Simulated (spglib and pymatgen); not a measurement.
Space group F-43m (No. 216); a = 12.2073 Å, b = 12.2073 Å, c = 12.2073 Å, α = 90.00°, β = 90.00°, γ = 90.00°

```csv
atom,site,symmetry,x,y,z
Mg,16e,.3m,0.8508,0.8508,0.8508
Mg,4b,-43m,0.5000,0.5000,0.5000
Mg,4c,-43m,0.2500,0.2500,0.2500
Si,48h,..m,0.1801,0.1801,0.4695
Si,16e,.3m,0.0734,0.0734,0.0734
Ir,24f,2.mm,0.0000,0.0000,0.2449
```

Q: Which lines does a powder of this crystal give with Ag Kα radiation (λ = 0.560885 Å)?

A: Simulated powder pattern, Ag Kα, λ = 0.560885 Å (kinematic, ideal powder, no thermal factors, no anomalous dispersion; the 30 strongest lines at most, above 1 %, up to 2θ = 30°):

```
2θ (°)  d (Å)  I/Imax (%)             hkl
------  -----  ----------  --------------
4.56    7.048         2.4           (111)
5.27    6.104          38           (200)
7.45    4.316          33           (220)
9.13    3.524         100           (222)
10.55   3.052          68           (400)
11.79   2.730          18           (420)
12.92   2.492          14           (422)
13.71   2.349          13     (333)+(511)
14.93   2.158          70           (440)
15.85   2.035          20     (442)+(600)
16.71   1.930          11           (620)
17.53   1.840          95           (622)
18.32   1.762          23           (444)
19.07   1.693         7.3           (640)
19.80   1.631          11           (642)
20.33   1.589         3.8     (731)+(553)
21.18   1.526         7.6           (800)
21.84   1.480         7.7     (644)+(820)
22.48   1.439         3.2     (822)+(660)
23.11   1.400          32           (662)
23.72   1.365          32           (840)
24.31   1.332          10           (842)
24.89   1.301         3.0           (664)
26.02   1.246          29           (844)
26.56   1.221         2.9  (860)+(10 0 0)
27.10   1.197         5.5  (862)+(10 2 0)
27.49   1.180         4.1     (951)+(773)
27.63   1.175          29  (10 2 2)+(666)
28.65   1.133         5.7  (10 4 0)+(864)
29.15   1.114         3.6        (10 4 2)
```

Coordinates from mp-569313 of the Materials Project (computed, not measured). By spglib and pymatgen, symprec 0.01 Å.
